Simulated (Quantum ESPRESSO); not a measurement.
**Ni2H: a ladder in the pseudopotential set**

How much do the magnetic results of Ni2H hang on the pseudopotential set?

Calculated with Quantum ESPRESSO 7.5; PBE; plane waves with GBRV 1.5 PBE potentials, no spin-orbit coupling (settings of the first rung).

Most raw output is cut from this account.

## 1. Starting point

It takes space group P-3m1 (No. 164, trigonal). The conventional cell has a = 2.643 Å, b = 2.643 Å, c = 4.308 Å, α = 90.00°, β = 90.00°, γ = 120.00°. Ni has 3 H at 1.83 Å nearest. H has 6 Ni at 1.83 Å nearest. Farther neighbours are not listed.

The cell comes from the Crystallography Open Database.

## 2. Rung 1, start ferro ++

pw.in

```
&CONTROL
  calculation = 'scf'
  prefix = 'pwscf'
  outdir = './tmp'
  pseudo_dir = './pseudo'
  disk_io = 'nowf'
  tprnfor = .true.
  tstress = .true.
/
&SYSTEM
  ibrav = 0
  nat = 3
  ntyp = 2
  ecutwfc = 40
  ecutrho = 280
  nbnd = 27
  occupations = 'smearing'
  smearing = 'fd'
  degauss = 0.00734986
  nspin = 2
  starting_magnetization(1) = 0.0556
  starting_magnetization(2) = 0
/
&ELECTRONS
  conv_thr = 6d-09
  electron_maxstep = 150
  mixing_beta = 0.3
/
ATOMIC_SPECIES
Ni     58.6934 ni_pbe_v1.4.uspp.F.UPF
H       1.0080 h_pbe_v1.4.uspp.F.UPF
CELL_PARAMETERS angstrom
   2.6430000000    0.0000000000    0.0000000000
  -1.3215000000    2.2889051422    0.0000000000
   0.0000000000    0.0000000000    4.3080000000
ATOMIC_POSITIONS crystal
Ni      0.3333333333    0.6666666667    0.2330000000
Ni      0.6666666667    0.3333333333    0.7670000000
H       0.0000000000    0.0000000000    0.0000000000
K_POINTS automatic
12 12 6 0 0 0
```

Started as:

```bash
> OMP_NUM_THREADS=1 mpirun -n 4 pw.x -nk 4 -in pw.in > pw.out
```

Run time: 25 s. Hardware: 4 MPI ranks of Intel Xeon 6975P-C (Granite Rapids), shared host; peak memory 0.35 GiB; 99 s of CPU time.

Spin moment in the atom's sphere by atom:

```
atom  spin moment in the atom's sphere (μB)
 Ni1                                  0.275
 Ni2                                  0.275
  H3                                 -0.006
```

Read from the output:

- magnetization: 0.535 μB
- final state: ferromagnetic

## 3. Rung 1, start antiferro +-

pw.in, as its differences from that of step 2:

```diff
@@ -12,6 +12,6 @@
   nat = 3
-  ntyp = 2
+  ntyp = 3
   ecutwfc = 40
   ecutrho = 280
-  nbnd = 27
+  nbnd = 26
   occupations = 'smearing'
@@ -21,3 +21,4 @@
   starting_magnetization(1) = 0.0556
-  starting_magnetization(2) = 0
+  starting_magnetization(2) = -0.0556
+  starting_magnetization(3) = 0
 /
@@ -29,3 +30,4 @@
 ATOMIC_SPECIES
-Ni     58.6934 ni_pbe_v1.4.uspp.F.UPF
+Ni1    58.6934 ni_pbe_v1.4.uspp.F.UPF
+Ni2    58.6934 ni_pbe_v1.4.uspp.F.UPF
 H       1.0080 h_pbe_v1.4.uspp.F.UPF
@@ -36,4 +38,4 @@
 ATOMIC_POSITIONS crystal
-Ni      0.3333333333    0.6666666667    0.2330000000
-Ni      0.6666666667    0.3333333333    0.7670000000
+Ni1     0.3333333333    0.6666666667    0.2330000000
+Ni2     0.6666666667    0.3333333333    0.7670000000
 H       0.0000000000    0.0000000000    0.0000000000
```

It took 30 s on 4 MPI ranks; peak memory 0.36 GiB; 2 min of CPU time.

Spin moment in the atom's sphere by atom:

```
atom  spin moment in the atom's sphere (μB)
 Ni1                                -0.0004
 Ni2                                 0.0001
  H3                                 0.0000
```

Numbers from this step:

```
magnetization : 0 μB
final state   : non-magnetic
```

## 4. Rung 2, start ferro ++

pw.in

```
&CONTROL
  calculation = 'scf'
  prefix = 'pwscf'
  outdir = './tmp'
  pseudo_dir = './pseudo'
  disk_io = 'nowf'
  tprnfor = .true.
  tstress = .true.
/
&SYSTEM
  ibrav = 0
  nat = 3
  ntyp = 2
  ecutwfc = 60
  ecutrho = 480
  nbnd = 27
  occupations = 'smearing'
  smearing = 'fd'
  degauss = 0.00734986
  nspin = 2
  starting_magnetization(1) = 0.0556
  starting_magnetization(2) = 0
/
&ELECTRONS
  conv_thr = 6d-09
  electron_maxstep = 150
  mixing_beta = 0.3
/
ATOMIC_SPECIES
Ni     58.6934 ni_pbe_v1.4.uspp.F.UPF
H       1.0080 H.pbe-rrkjus_psl.1.0.0.UPF
CELL_PARAMETERS angstrom
   2.6430000000    0.0000000000    0.0000000000
  -1.3215000000    2.2889051422    0.0000000000
   0.0000000000    0.0000000000    4.3080000000
ATOMIC_POSITIONS crystal
Ni      0.3333333333    0.6666666667    0.2330000000
Ni      0.6666666667    0.3333333333    0.7670000000
H       0.0000000000    0.0000000000    0.0000000000
K_POINTS automatic
12 12 6 0 0 0
```

It took 39 s on 4 MPI ranks; peak memory 0.5 GiB.

Read from the output:

```
magnetization  : 0.534 μB
final state    : ferromagnetic
largest moment : 0.2746 μB
```

## 5. Rung 2, start antiferro +-

pw.in, as its differences from that of step 4:

```diff
@@ -12,6 +12,6 @@
   nat = 3
-  ntyp = 2
+  ntyp = 3
   ecutwfc = 60
   ecutrho = 480
-  nbnd = 27
+  nbnd = 26
   occupations = 'smearing'
@@ -21,3 +21,4 @@
   starting_magnetization(1) = 0.0556
-  starting_magnetization(2) = 0
+  starting_magnetization(2) = -0.0556
+  starting_magnetization(3) = 0
 /
@@ -29,3 +30,4 @@
 ATOMIC_SPECIES
-Ni     58.6934 ni_pbe_v1.4.uspp.F.UPF
+Ni1    58.6934 ni_pbe_v1.4.uspp.F.UPF
+Ni2    58.6934 ni_pbe_v1.4.uspp.F.UPF
 H       1.0080 H.pbe-rrkjus_psl.1.0.0.UPF
@@ -36,4 +38,4 @@
 ATOMIC_POSITIONS crystal
-Ni      0.3333333333    0.6666666667    0.2330000000
-Ni      0.6666666667    0.3333333333    0.7670000000
+Ni1     0.3333333333    0.6666666667    0.2330000000
+Ni2     0.6666666667    0.3333333333    0.7670000000
 H       0.0000000000    0.0000000000    0.0000000000
```

The job ended after 42 s (4 MPI ranks; peak memory 0.51 GiB).

Numbers from this step:

- magnetization: 0 μB
- final state: non-magnetic
- largest moment: 0 μB

## 6. Rung 3, start ferro ++

pw.in

```
&CONTROL
  calculation = 'scf'
  prefix = 'pwscf'
  outdir = './tmp'
  pseudo_dir = './pseudo'
  disk_io = 'nowf'
  tprnfor = .true.
  tstress = .true.
/
&SYSTEM
  ibrav = 0
  nat = 3
  ntyp = 2
  ecutwfc = 70
  nbnd = 27
  occupations = 'smearing'
  smearing = 'fd'
  degauss = 0.00734986
  nspin = 2
  starting_magnetization(1) = 0.0556
  starting_magnetization(2) = 0
/
&ELECTRONS
  conv_thr = 6d-09
  electron_maxstep = 150
  mixing_beta = 0.3
/
ATOMIC_SPECIES
Ni     58.6934 Ni_ONCV_PBE-1.2.upf
H       1.0080 H_ONCV_PBE-1.2.upf
CELL_PARAMETERS angstrom
   2.6430000000    0.0000000000    0.0000000000
  -1.3215000000    2.2889051422    0.0000000000
   0.0000000000    0.0000000000    4.3080000000
ATOMIC_POSITIONS crystal
Ni      0.3333333333    0.6666666667    0.2330000000
Ni      0.6666666667    0.3333333333    0.7670000000
H       0.0000000000    0.0000000000    0.0000000000
K_POINTS automatic
12 12 6 0 0 0
```

Wall time 52 s (4 MPI ranks); peak memory 0.4 GiB; 3.5 min of CPU time.

Numbers from this step:

| Item | Value |
| --- | --- |
| magnetization | 0.406 μB |
| final state | ferromagnetic |
| largest moment | 0.2042 μB |

## 7. Rung 3, start antiferro +-

pw.in, as its differences from that of step 6:

```diff
@@ -12,5 +12,5 @@
   nat = 3
-  ntyp = 2
+  ntyp = 3
   ecutwfc = 70
-  nbnd = 27
+  nbnd = 26
   occupations = 'smearing'
@@ -20,3 +20,4 @@
   starting_magnetization(1) = 0.0556
-  starting_magnetization(2) = 0
+  starting_magnetization(2) = -0.0556
+  starting_magnetization(3) = 0
 /
@@ -28,3 +29,4 @@
 ATOMIC_SPECIES
-Ni     58.6934 Ni_ONCV_PBE-1.2.upf
+Ni1    58.6934 Ni_ONCV_PBE-1.2.upf
+Ni2    58.6934 Ni_ONCV_PBE-1.2.upf
 H       1.0080 H_ONCV_PBE-1.2.upf
@@ -35,4 +37,4 @@
 ATOMIC_POSITIONS crystal
-Ni      0.3333333333    0.6666666667    0.2330000000
-Ni      0.6666666667    0.3333333333    0.7670000000
+Ni1     0.3333333333    0.6666666667    0.2330000000
+Ni2     0.6666666667    0.3333333333    0.7670000000
 H       0.0000000000    0.0000000000    0.0000000000
```

Elapsed: 58 s, on 4 MPI ranks; peak memory 0.4 GiB.

Numbers from this step:

| Property | Result |
| --- | --- |
| magnetization | 0 μB |
| final state | non-magnetic |
| largest moment | 0 μB |

## 8. Rung 4, start ferro ++

pw.in

```
&CONTROL
  calculation = 'scf'
  prefix = 'pwscf'
  outdir = './tmp'
  pseudo_dir = './pseudo'
  disk_io = 'nowf'
  tprnfor = .true.
  tstress = .true.
/
&SYSTEM
  ibrav = 0
  nat = 3
  ntyp = 2
  ecutwfc = 70
  nbnd = 27
  occupations = 'smearing'
  smearing = 'fd'
  degauss = 0.00734986
  nspin = 2
  starting_magnetization(1) = 0.0556
  starting_magnetization(2) = 0
/
&ELECTRONS
  conv_thr = 6d-09
  electron_maxstep = 150
  mixing_beta = 0.3
/
ATOMIC_SPECIES
Ni     58.6934 28_Ni_18_1.7_2.2_pbe_n_v1.0.upf
H       1.0080 01_H_1_1.0_1.0_pbe_v1.0.upf
CELL_PARAMETERS angstrom
   2.6430000000    0.0000000000    0.0000000000
  -1.3215000000    2.2889051422    0.0000000000
   0.0000000000    0.0000000000    4.3080000000
ATOMIC_POSITIONS crystal
Ni      0.3333333333    0.6666666667    0.2330000000
Ni      0.6666666667    0.3333333333    0.7670000000
H       0.0000000000    0.0000000000    0.0000000000
K_POINTS automatic
12 12 6 0 0 0
```

Elapsed: 50 s, on 4 MPI ranks; peak memory 0.41 GiB; 3.3 min of CPU time.

Numbers from this step:

* magnetization: 0.414 μB
* final state: ferromagnetic
* largest moment: 0.2089 μB

## 9. Rung 4, start antiferro +-

pw.in

```
&CONTROL
  calculation = 'scf'
  prefix = 'pwscf'
  outdir = './tmp'
  pseudo_dir = './pseudo'
  disk_io = 'nowf'
  tprnfor = .true.
  tstress = .true.
/
&SYSTEM
  ibrav = 0
  nat = 3
  ntyp = 3
  ecutwfc = 70
  nbnd = 26
  occupations = 'smearing'
  smearing = 'fd'
  degauss = 0.00734986
  nspin = 2
  starting_magnetization(1) = 0.0556
  starting_magnetization(2) = -0.0556
  starting_magnetization(3) = 0
/
&ELECTRONS
  conv_thr = 6d-09
  electron_maxstep = 150
  mixing_beta = 0.3
/
ATOMIC_SPECIES
Ni1    58.6934 28_Ni_18_1.7_2.2_pbe_n_v1.0.upf
Ni2    58.6934 28_Ni_18_1.7_2.2_pbe_n_v1.0.upf
H       1.0080 01_H_1_1.0_1.0_pbe_v1.0.upf
CELL_PARAMETERS angstrom
   2.6430000000    0.0000000000    0.0000000000
  -1.3215000000    2.2889051422    0.0000000000
   0.0000000000    0.0000000000    4.3080000000
ATOMIC_POSITIONS crystal
Ni1     0.3333333333    0.6666666667    0.2330000000
Ni2     0.6666666667    0.3333333333    0.7670000000
H       0.0000000000    0.0000000000    0.0000000000
K_POINTS automatic
12 12 6 0 0 0
```

Run time: 58 s. Hardware: 4 MPI ranks; peak memory 0.4 GiB; 3.9 min of CPU time.

Read from the output:

- magnetization: 0 μB
- final state: non-magnetic
- largest moment: 0 μB

## 10. Rung 5, start ferro ++

pw.in

```
&CONTROL
  calculation = 'scf'
  prefix = 'pwscf'
  outdir = './tmp'
  pseudo_dir = './pseudo'
  disk_io = 'nowf'
  tprnfor = .true.
  tstress = .true.
/
&SYSTEM
  ibrav = 0
  nat = 3
  ntyp = 2
  ecutwfc = 98
  nbnd = 27
  occupations = 'smearing'
  smearing = 'fd'
  degauss = 0.00734986
  nspin = 2
  starting_magnetization(1) = 0.0556
  starting_magnetization(2) = 0
/
&ELECTRONS
  conv_thr = 6d-09
  electron_maxstep = 150
  mixing_beta = 0.3
/
ATOMIC_SPECIES
Ni     58.6934 Ni.upf
H       1.0080 H.upf
CELL_PARAMETERS angstrom
   2.6430000000    0.0000000000    0.0000000000
  -1.3215000000    2.2889051422    0.0000000000
   0.0000000000    0.0000000000    4.3080000000
ATOMIC_POSITIONS crystal
Ni      0.3333333333    0.6666666667    0.2330000000
Ni      0.6666666667    0.3333333333    0.7670000000
H       0.0000000000    0.0000000000    0.0000000000
K_POINTS automatic
12 12 6 0 0 0
```

It took 54 s on 4 MPI ranks; peak memory 0.54 GiB.

Read from the output:

```yaml
magnetization: 0.532 μB
final_state: ferromagnetic
largest_moment: 0.2732 μB
```

## 11. Rung 5, start antiferro +-

pw.in, as its differences from that of step 10:

```diff
@@ -12,5 +12,5 @@
   nat = 3
-  ntyp = 2
+  ntyp = 3
   ecutwfc = 98
-  nbnd = 27
+  nbnd = 26
   occupations = 'smearing'
@@ -20,3 +20,4 @@
   starting_magnetization(1) = 0.0556
-  starting_magnetization(2) = 0
+  starting_magnetization(2) = -0.0556
+  starting_magnetization(3) = 0
 /
@@ -28,3 +29,4 @@
 ATOMIC_SPECIES
-Ni     58.6934 Ni.upf
+Ni1    58.6934 Ni.upf
+Ni2    58.6934 Ni.upf
 H       1.0080 H.upf
@@ -35,4 +37,4 @@
 ATOMIC_POSITIONS crystal
-Ni      0.3333333333    0.6666666667    0.2330000000
-Ni      0.6666666667    0.3333333333    0.7670000000
+Ni1     0.3333333333    0.6666666667    0.2330000000
+Ni2     0.6666666667    0.3333333333    0.7670000000
 H       0.0000000000    0.0000000000    0.0000000000
```

It took 73 s on 4 MPI ranks; peak memory 0.53 GiB; 4.8 min of CPU time.

This step gave:

| Item | Value |
| --- | --- |
| magnetization | 0 μB |
| final state | non-magnetic |
| largest moment | 0 μB |

## 12. Rung 6, start ferro ++

pw.in

```
&CONTROL
  calculation = 'scf'
  prefix = 'pwscf'
  outdir = './tmp'
  pseudo_dir = './pseudo'
  disk_io = 'nowf'
  tprnfor = .true.
  tstress = .true.
/
&SYSTEM
  ibrav = 0
  nat = 3
  ntyp = 2
  ecutwfc = 103
  nbnd = 27
  occupations = 'smearing'
  smearing = 'fd'
  degauss = 0.00734986
  nspin = 2
  starting_magnetization(1) = 0.0556
  starting_magnetization(2) = 0
/
&ELECTRONS
  conv_thr = 6d-09
  electron_maxstep = 150
  mixing_beta = 0.3
/
ATOMIC_SPECIES
Ni     58.6934 Ni.upf
H       1.0080 H.upf
CELL_PARAMETERS angstrom
   2.6430000000    0.0000000000    0.0000000000
  -1.3215000000    2.2889051422    0.0000000000
   0.0000000000    0.0000000000    4.3080000000
ATOMIC_POSITIONS crystal
Ni      0.3333333333    0.6666666667    0.2330000000
Ni      0.6666666667    0.3333333333    0.7670000000
H       0.0000000000    0.0000000000    0.0000000000
K_POINTS automatic
12 12 6 0 0 0
```

It took 72 s on 4 MPI ranks; peak memory 0.57 GiB; 4.8 min of CPU time.

Numbers from this step:

| Quantity | Value |
| --- | --- |
| magnetization | 0.568 μB |
| final state | ferromagnetic |
| largest moment | 0.2932 μB |

## 13. Rung 6, start antiferro +-

pw.in, as its differences from that of step 12:

```diff
@@ -12,5 +12,5 @@
   nat = 3
-  ntyp = 2
+  ntyp = 3
   ecutwfc = 103
-  nbnd = 27
+  nbnd = 26
   occupations = 'smearing'
@@ -20,3 +20,4 @@
   starting_magnetization(1) = 0.0556
-  starting_magnetization(2) = 0
+  starting_magnetization(2) = -0.0556
+  starting_magnetization(3) = 0
 /
@@ -28,3 +29,4 @@
 ATOMIC_SPECIES
-Ni     58.6934 Ni.upf
+Ni1    58.6934 Ni.upf
+Ni2    58.6934 Ni.upf
 H       1.0080 H.upf
@@ -35,4 +37,4 @@
 ATOMIC_POSITIONS crystal
-Ni      0.3333333333    0.6666666667    0.2330000000
-Ni      0.6666666667    0.3333333333    0.7670000000
+Ni1     0.3333333333    0.6666666667    0.2330000000
+Ni2     0.6666666667    0.3333333333    0.7670000000
 H       0.0000000000    0.0000000000    0.0000000000
```

Elapsed: 1.8 min, on 4 MPI ranks; peak memory 0.56 GiB.

This step gave:

```yaml
magnetization: 0 μB
final_state: non-magnetic
largest_moment: 0 μB
```

## 14. What a mistake does

One input was spoiled on purpose, to see how the program answers.

pw.in

```
&CONTROL
  calculation = 'scf'
  prefix = 'pwscf'
  outdir = './tmp'
  pseudo_dir = './pseudo'
  disk_io = 'nowf'
  tprnfor = .true.
  tstress = .true.
/
&SYSTEM
  ibrav = 0
  nat = 4
  ntyp = 2
  ecutwfc = 40
  ecutrho = 280
  nbnd = 27
  occupations = 'smearing'
  smearing = 'fd'
  degauss = 0.00734986
  nspin = 2
  starting_magnetization(1) = 0.0556
  starting_magnetization(2) = 0
/
&ELECTRONS
  conv_thr = 6d-09
  electron_maxstep = 100
  mixing_beta = 0.3
/
ATOMIC_SPECIES
Ni     58.6934 ni_lda_v1.4.uspp.F.UPF
H       1.0080 h_lda_v1.4.uspp.F.UPF
CELL_PARAMETERS angstrom
   2.6430000000    0.0000000000    0.0000000000
  -1.3215000000    2.2889051422    0.0000000000
   0.0000000000    0.0000000000    4.3080000000
ATOMIC_POSITIONS crystal
Ni      0.3333333333    0.6666666667    0.2330000000
Ni      0.6666666667    0.3333333333    0.7670000000
H       0.0000000000    0.0000000000    0.0000000000
K_POINTS automatic
12 12 6 0 0 0
```

The job ended after 0.62 s (4 MPI ranks; peak memory 0.05 GiB).

The run ended with an error.

The program's message: “read_cards (4): wrong number of columns in ATOMIC_POSITIONS”

The fault put into the input: a wrong number of atoms.

## 15. The rungs together

Ladder, by row:

```
rung                        potentials  cutoff (eV)  state from the first start  state from the second start  second less first (meV a seeded atom)  moment, first (μB)  moment, second (μB)  CPU time (s)
   1                      GBRV 1.5 PBE          544               ferromagnetic                 non-magnetic                                  2.218              0.2751                    0         217.6
   2           SSSP 1.3 efficiency PBE          816               ferromagnetic                 non-magnetic                                  2.222              0.2746                    0         320.6
   3                      SG15 PBE 1.2          952               ferromagnetic                 non-magnetic                                 0.7187              0.2042              8.80e-4         436.5
   4                      SPMS 1.0 PBE          952               ferromagnetic                 non-magnetic                                 0.7648              0.2089              5.20e-4         429.7
   5  PseudoDojo 0.4.1 SR PBE standard         1333               ferromagnetic                 non-magnetic                                  2.238              0.2732             0.001588         506.1
   6                 unnamed NC SR PBE         1401               ferromagnetic                 non-magnetic                                  2.928              0.2932             0.001614         717.7
```

## 16. What came out

| Item | Value |
| --- | --- |
| range of the largest moment, first start | 0.204 to 0.293 μB; second start 0 to 0.00161 μB |
| range of CPU time | 3.6 min to 12 min |
| range of the energy difference | 0.719 to 2.93 meV a seeded atom |

For the first start the sets give moments from 0.204 to 0.293 μB and differences from 0.719 to 2.93 meV; norm-conserving files need about twice the cutoff of ultrasoft ones, and no set is the reference. Energies are free energies at an electronic temperature of 1160 K, which lowers moments and differences where the moments are itinerant.

[Logs and program files are shortened in this print: banners, set-up blocks, solver, clock and traceback lines can be left out without a mark of their own.]

[Logs are printed without paths, hosts, clocks, repeated set-up lines and the standing remarks that a program may print on its own settings, such as how far it seeks lower states.]

[Hosts, paths, dates, database ids (printed as entryN), source tags and the programs' standing remarks are cut or masked in the printed files.]

[Where a cell is said to come from a database of computed structures, the database is the Materials Project.]
